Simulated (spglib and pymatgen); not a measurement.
```cif
data_Cu8Eu4Nb4O32Sr8
_chemical_formula_sum 'Sr8 Eu4 Nb4 Cu8 O32'
_space_group_name_H-M_alt 'I4/mcm'
_space_group_IT_number 140
_space_group_name_Hall '-I 4 2c'
_cell_length_a 5.51404
_cell_length_b 5.51404
_cell_length_c 23.70575
_cell_angle_alpha 90.000
_cell_angle_beta 90.000
_cell_angle_gamma 90.000
loop_
_atom_site_label
_atom_site_type_symbol
_atom_site_symmetry_multiplicity
_atom_site_Wyckoff_symbol
_atom_site_fract_x
_atom_site_fract_y
_atom_site_fract_z
_atom_site_occupancy
Sr1 Sr 8 g 0.00000 0.50000 0.10002 1
Eu1 Eu 4 b 0.00000 0.50000 0.25000 1
Nb1 Nb 4 c 0.00000 0.00000 0.00000 1
Cu1 Cu 8 f 0.00000 0.00000 0.17844 1
O1 O 8 h 0.18062 0.31938 0.00000 1
O2 O 16 l 0.25166 0.24834 0.18431 1
O3 O 8 f 0.00000 0.00000 0.08368 1
```

**Question.** Compute the powder pattern for Mo Kα radiation (λ = 0.71073 Å).

**Answer.** Simulated powder pattern, Mo Kα, λ = 0.71073 Å (kinematic, ideal powder, no thermal factors, no anomalous dispersion; the 30 strongest lines at most, above 1 %, up to 2θ = 45°):

```tsv
2θ (°)	I/Imax (%)	hkl
3.44	17	(002)
6.88	4.7	(004)
11.01	12	(112)
14.71	100	(116)
14.81	56	(200)
17.24	4.0	(0 0 10)
17.33	19	(118)
18.09	8.3	(206)
20.28	7.9	(208)
20.73	9.5	(0 0 12)
21.01	38	(220)
23.78	4.4	(312)
24.23	3.4	(0 0 14)
25.57	14	(2 0 12)
25.74	47	(316)
26.45	6.1	(1 1 14)
27.36	8.8	(318)
28.52	6.0	(2 0 14)
29.68	11	(2 2 12)
29.88	12	(400)
32.28	5.9	(2 2 14)
33.46	9.0	(336)
33.50	12	(420)
34.02	6.4	(3 1 14)
36.52	4.2	(1 1 20)
36.64	5.3	(4 0 12)
39.72	7.4	(4 2 12)
39.84	11	(516)
42.51	4.6	(3 1 20)
42.76	3.4	(440)
```

The structure is the DFT-relaxed one (GGA, GGA+U or r2SCAN) of Materials Project entry mp-16786. (spglib and pymatgen; tolerance 0.01 Å.)
